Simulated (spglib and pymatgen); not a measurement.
The cell below is in an arbitrary setting: basis, origin, orientation and order of atoms are not standard.

```
CELL_PARAMETERS angstrom
      7.88425     8.11662     2.44295
      2.75066    -1.08588    -5.26951
      1.94290     4.68194    -6.87972
ATOMIC_POSITIONS crystal
  Ba 0.73902 0.23567 0.54375
  Ba 0.73902 0.23567 0.04375
  Br 0.23902 0.73567 0.54375
  Br 0.23902 0.73567 0.04375
  F  0.92715 0.92380 0.62112
  F  0.55089 0.01654 0.49738
  F  0.55089 0.07854 0.96638
  F  0.92715 0.45480 0.09012
  F  0.92715 0.92380 0.09012
  F  0.77943 0.77608 0.50334
  F  0.92715 0.39280 0.62112
  F  0.55089 0.54754 0.49738
  F  0.55089 0.54754 0.96638
  F  0.69861 0.69526 0.08416
  Pb 0.06056 0.05721 0.72221
  Pb 0.41748 0.41413 0.86529
  Pb 0.46300 0.45965 0.31977
  Pb 0.01504 0.01169 0.26773
```

### Question
Determine the space group and list the independent atoms.

### Answer
Tetragonal, point group 4/mmm, Pearson symbol tP18; the primitive cell holds 18 atoms. Sites, in one of the equivalent choices of origin:

Space group P4/nmm, origin choice 1 (No. 129); a = 6.0426 Å, b = 6.0426 Å, c = 9.8740 Å, α = 90.00°, β = 90.00°, γ = 90.00°

| atom | site | symmetry | x | y | z |
|---|---|---|---|---|---|
| Ba | 2a | -4m2 | 0.0000 | 0.0000 | 0.0000 |
| Pb | 2c | 4mm | 0.0000 | 0.5000 | 0.3215 |
| Pb | 2c | 4mm | 0.5000 | 0.0000 | 0.2760 |
| Br | 2b | -4m2 | 0.5000 | 0.5000 | 0.5000 |
| F | 2c | 4mm | 0.5000 | 0.0000 | 0.0404 |
| F | 8j | ..m | 0.2345 | 0.2655 | 0.1881 |

The structure is the DFT-relaxed one (GGA, GGA+U or r2SCAN) of Materials Project entry mp-554116. By spglib and pymatgen, symprec 0.01 Å.
